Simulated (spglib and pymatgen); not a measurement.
## Ho6MnTe2: a form to analyse

This cell was written in a non-standard basis with a shifted origin.

```yaml
crystal:
  lattice:
    - [4.10750, 7.11441, 0.00000]
    - [4.10750, 7.11441, -4.14041]
    - [-4.10750, 7.11441, 0.00000]
  atoms:
    - { symbol: Ho, position: [0.07277, 0.42255, 0.48732] }
    - { symbol: Ho, position: [0.67783, 0.42255, 0.27720] }
    - { symbol: Ho, position: [0.41774, 0.92255, 0.88226] }
    - { symbol: Ho, position: [0.93792, 0.92255, 0.12217] }
    - { symbol: Ho, position: [0.17783, 0.92255, 0.64235] }
    - { symbol: Ho, position: [0.28289, 0.42255, 0.88226] }
    - { symbol: Mn, position: [0.67783, 0.42255, 0.88226] }
    - { symbol: Te, position: [0.84449, 0.92255, 0.54893] }
    - { symbol: Te, position: [0.51116, 0.92255, 0.21560] }
```

Task: Find the space group, the conventional cell and the occupied Wyckoff positions.

Result: Hexagonal, point group -6m2, Pearson symbol hP9; the primitive cell holds 9 atoms. Sites, in one of the equivalent choices of origin:

Space group P-62m (No. 189); a = 8.215 Å, b = 8.215 Å, c = 4.140 Å, α = 90.00°, β = 90.00°, γ = 120.00°

| atom | site | symmetry | x | y | z |
|---|---|---|---|---|---|
| Ho | 3g | m2m | 0.6051 | 0.6051 | 0.5000 |
| Ho | 3f | m2m | 0.2399 | 0.2399 | 0.0000 |
| Mn | 1b | -62m | 0.0000 | 0.0000 | 0.5000 |
| Te | 2c | -6.. | 0.3333 | 0.6667 | 0.0000 |

The structure is the DFT-relaxed one (GGA, GGA+U or r2SCAN) of Materials Project entry mp-1079239. Analysis: spglib and pymatgen, 0.01 Å.
